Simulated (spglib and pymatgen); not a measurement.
This cell was written in a non-standard basis with a shifted origin.

```
Tb3BWO9
1.0
    8.59775     0.00000     0.00000
  -12.89663     7.44587     5.42446
    8.59775     0.00000     5.42446
B O Tb W
2 18 6 2
Direct
  0.41867   0.45356   0.33830
  0.91867   0.45356   0.83830
  0.27257   0.19339   0.76204
  0.98183   0.97104   0.42346
  0.15023   0.93608   0.95842
  0.11123   0.25154   0.70389
  0.72145   0.51001   0.27289
  0.62870   0.99137   0.46406
  0.73763   0.71373   0.74170
  0.52527   0.06692   0.32758
  0.94132   0.27264   0.51026
  0.41394   0.63448   0.64842
  0.89897   0.65558   0.79985
  0.63381   0.39711   0.88579
  0.94099   0.32272   0.07178
  0.73514   0.32909   0.95381
  0.38150   0.91575   0.03968
  0.19107   0.58440   0.31010
  0.62012   0.57803   0.20487
  0.60679   0.84020   0.05430
  0.11604   0.17700   0.44377
  0.57824   0.80952   0.81125
  0.10128   0.09760   0.02317
  0.60452   0.53296   0.58781
  0.07500   0.37416   0.24661
  0.56348   0.73012   0.39065
  0.71327   0.12023   0.04369
  0.87994   0.78690   0.87703
```

### Question
Find the space group, the conventional cell and the occupied Wyckoff positions.

### Answer
Hexagonal, point group 6, Pearson symbol hP28; the primitive cell holds 28 atoms. Sites, in one of the equivalent choices of origin:

Space group P6₃ (No. 173); a = b = 8.5978 Å, c = 5.4245 Å, α = β = 90.00°, γ = 120.00°

```json
[
 {"atom": "Tb", "site": "6c", "symmetry": "1", "x": "0.3560", "y": "0.0794", "z": "0.2005"},
 {"atom": "B", "site": "2a", "symmetry": "3..", "x": "0.0000", "y": "0.0000", "z": "0.3716"},
 {"atom": "W", "site": "2b", "symmetry": "3..", "x": "0.3333", "y": "0.6667", "z": "0.2437"},
 {"atom": "O", "site": "6c", "symmetry": "1", "x": "0.2020", "y": "0.4622", "z": "0.0352"},
 {"atom": "O", "site": "6c", "symmetry": "1", "x": "0.1245", "y": "0.1809", "z": "0.3627"},
 {"atom": "O", "site": "6c", "symmetry": "1", "x": "0.1308", "y": "0.5175", "z": "0.4743"}
]
```

Structure: Materials Project mp-557110, relaxed with DFT. By spglib and pymatgen, symprec 0.01 Å.
